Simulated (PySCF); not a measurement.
BeF, SMILES [Be+][F], charge +1. Heavy atoms are numbered as in [Be+:1][F:2].

Geometry optimised at PBE0-D3(BJ)/def2-TZVPD. The multiplicity is an assumed one; other spin states were not compared.

Calculation: HF/pcSseg-2 (PySCF).

GIAO shieldings, no solvent; atoms alike by connectivity are averaged. δ = σ(ref) − σ: ¹⁹F against CFCl3 (σ = 237.3 ppm), references at their B3LYP-D3(BJ)/def2-TZVP geometries, non-relativistic.

Computed chemical shifts:
| nucleus | atoms | count | δ (ppm) |
|---|---|---|---|
| ¹⁹F | F2 | 1 | -87.5 |
